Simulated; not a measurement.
**Sensitivity of a calculation on BaS (Fm-3m, 2 atoms in the cell) to its settings**

```xyz
2
Lattice="0.0000 3.3053 3.3053 3.3053 0.0000 3.3053 3.3053 3.3053 0.0000" Properties=species:S:1:pos:R:3 pbc="T T T"
Ba     0.0000     0.0000     0.0000
S      3.3053     3.3053     3.3053
```

Base run A: PBE0, default PAW files made with PBE, self-consistent single point.

Its settings: basis.ecutwfc = 420 eV; kpoints.mp_grid.grid = 5 5 5; hamiltonian.xc = pbe0; hamiltonian.pseudopotentials = {kind: paw} (the program's default PAW files); scf.occupations.method = gaussian; scf.occupations.width = 0.01 eV.

The starting cell comes from a database of computed structures (which also holds hypothetical and non-ambient phases and stackings), without a prior relaxation at this level. Its lattice was rescaled by a random factor within 2.5 % of one. In the base run, with a pressure of about -3 GPa the cell is away from its equilibrium volume at this level. The program's pressure includes its estimate of the finite-basis (Pulay) stress. Another mesh or the band path of this cell gives a smaller gap, so this value is not converged in the mesh.

ΔF is the free energy per atom less that of run A. A dash stands where there is no value to compare (another energy zero or no entropy term, no result, no spin, no clean gap, or a mesh too coarse for one). Total energies depend on the potentials, the functional and any Hubbard or dispersion term, so they are compared only between runs that share all of them.

Run A gave: pressure (GPa) -3.38; gap on the mesh (eV) 4.039.

Runs:
- B: hamiltonian.xc: pbe0 → pbe [PBE]
- C: hamiltonian.xc: pbe0 → hse06 [HSE06]
- D: scf.convergence.dr2_threshold: default (1e-07 eV) → 1e-12 eV
- E: scf.mixing.algorithm: default (the program chose MSR1) → msr1
- F: scf.mixing.algorithm: default (the program chose MSR1) → broyden; scf.mixing.beta: default → 0.05
- G: scf.mixing.preconditioner: default (the program chose none) → resta; scf.mixing.eps_inf: default → 10

**Question.** What does run B change against A?

**Answer.** The pressure goes from -3.38 to -2.90 GPa and the gap on the mesh goes from 4.039 to 2.432 eV.

**Question.** What does run C change against A?

**Answer.** The pressure moves little (-3.38 to -3.34 GPa) and the gap on the mesh goes from 4.039 to 3.346 eV.

```csv
run,ΔF (meV/atom),pressure (GPa),gap on the mesh (eV)
A,0.00,-3.38,4.039
B,–,-2.90,2.432
C,–,-3.34,3.346
D,0.00,-3.38,4.039
E,0.00,-3.38,4.039
F,0.00,-3.38,4.039
G,0.00,-3.38,4.039
```

Keys are those of the program.
